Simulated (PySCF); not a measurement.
Gas-phase reaction: 2 AlF3 + 3 AlCl2 ⇌ ClF + 5 AlClF

Computed with PySCF (xtb for GFN2) and rigid-rotor harmonic-oscillator thermochemistry at 1 bar. The comparison is the NASA 1993 polynomial table, which mixes measured and estimated data. After a fit of one offset per element over all species, the range-separated, M06-2X, PBE0/def2-QZVP and CCSD(T)/def2-TZVPP enthalpies, where run, lie to one side of the table for AlCl2 (+44 kJ/mol), AlClF (+54 kJ/mol): a fault of the table's entry, another state or a shared error of the levels is possible; this was not checked at source. † marks an energy on the PBE0/def2-TZVP geometry and frequencies; other levels use their own. MP2 and CCSD(T) freeze the core. 6-31G* has spherical d functions here. Open shells (unrestricted): AlCl2 (multiplicity 2), AlClF (multiplicity 2); the rest are closed-shell singlets. GFN2 has no spin-polarisation term. B3LYP is the form with VWN-RPA correlation. For this reaction the table lies outside the span of B3LYP, CCSD(T), M06-2X, MP2, PBE0, r2SCAN, ωB97M-V, ωB97X-V in their largest bases here; which side is off was not settled. MP2 isn't extrapolated to the basis-set limit. CCSD(T) isn't extrapolated to the basis-set limit. The table's entry may be an old estimate for AlF3, AlCl2, ClF, AlClF (not checked at source).

| level | ΔH°(298 K), kJ |
|---|---|
| table | 761.6 |
| B3LYP/6-31G* | 834.7 |
| B3LYP/def2-TZVP† | 839.8 |
| BLYP/def2-TZVP† | … |
| CCSD(T)/def2-SVP† | 896.0 |
| GFN2-xTB | … |
| M06-2X/def2-TZVP† | 859.0 |
| MP2/def2-SVP† | … |
| PBE/def2-TZVP† | 806.8 |
| LDA/def2-TZVP† | 845.5 |
| ωB97M-V/def2-TZVP† | … |
| ωB97X-V/def2-TZVP† | 875.1 |

### Question
Some entries are withheld; supply them.

### Answer

- BLYP/def2-TZVP†, ΔH°(298 K), kJ: 805.1
- GFN2-xTB, ΔH°(298 K), kJ: 721.9
- MP2/def2-SVP†, ΔH°(298 K), kJ: 914.6
- ωB97M-V/def2-TZVP†, ΔH°(298 K), kJ: 883.4
